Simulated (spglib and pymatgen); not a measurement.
Nd4MgRu: cubic, a = 14.0937 Å, b = 14.0937 Å, c = 14.0937 Å, α = 90.00°, β = 90.00°, γ = 90.00°.

Q: Compute d for (1 -1 1) and (1 2 -1) and their interplanar angle.

A: d(1 -1 1) = 8.137 Å, d(1 2 -1) = 5.754 Å, angle between normals 118.1°; both lie in the zone [-1 2 3].

Q: Compute d for (322) and (1 2 -1) and their interplanar angle.

A: d(322) = 3.418 Å, d(1 2 -1) = 5.754 Å, angle between normals 60.3°; both lie in the zone [-6 5 4].

Q: Give the spacings of the planes (1 -1 3) and (-1 1 1) and the angle between them.

A: d(1 -1 3) = 4.249 Å, d(-1 1 1) = 8.137 Å, angle between normals 80.0°; both lie in the zone [-1 -1 0].

The structure is the DFT-relaxed one (GGA, GGA+U or r2SCAN) of Materials Project entry mp-605835. Analysis: spglib and pymatgen, 0.01 Å.
